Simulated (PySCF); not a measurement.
C3H8ClGe, SMILES [CH3][Ge]([CH2])([Cl])[CH3], doublet at its CAM-B3LYP/def2-SVP optimised geometry (Å):

```
13

C     -0.9895    -1.2726     1.4087
Ge    -0.2563    -0.1940     0.0000
C      1.6898    -0.1940     0.0000
C     -0.9770     1.6135     0.0000
Cl    -0.8875    -1.1312    -1.8701
H     -1.5558    -2.1840     1.1979
H     -0.8653    -1.0132     2.4653
H      2.0719    -1.2202    -0.0843
H      2.0692     0.3952    -0.8466
H      2.0677     0.2470     0.9347
H     -0.5710     2.1840    -0.8470
H     -2.0719     1.5887    -0.0832
H     -0.7062     2.1282     0.9342
```

Calculation: unrestricted CAM-B3LYP/def2-TZVP in PySCF. Cells within 0.4 Å of a nucleus heavier than hydrogen are left out (blank, or x).

Map of the HOMO amplitude (α) (bohr^(-3/2)) on the plane z = 0.0 Å; orbital energy -8.29 eV, overall sign arbitrary:

```
|55555555555555555555555555555|
|55555555555555555555555555555|
|55555555555555555555555555555|
|55555555555555555555555555555|
|55555555444444555555555555555|
|55555554444444455555555555555|
|55555554443344455555555555555|
|55555544433334555555555555555|
|55555544432x45555555555555555|
|5555554444xxx6655555555555555|
|55555555568x98655555555555555|
|55555555568997655445555555555|
|55555555567887654444566655555|
|55555555556665543224666655555|
|5555554445565xx4210xx77655555|
|5555544444457xx4210xx76655555|
|55555444444454443223666655555|
|55555444444455544334566655555|
|55555444444556555445566555555|
|55555444445566655555555555555|
|55555544455566665555555555555|
|55555555555566655555555555555|
|55555555555566655555555555555|
|55555555555555555555555555555|
|55555555555555555555555555555|
|55555555555555555555555555555|
|55555555555555555555555555555|
|55555555555555555555555555555|
|55555555555555555555555555555|
```
Scale: ten equal steps from -0.128 (start of '0') to 0.111 (end of '9'), in the order '0123456789'; x runs from -4.50 to 4.50, y from -4.50 (bottom) to 4.50 (top).
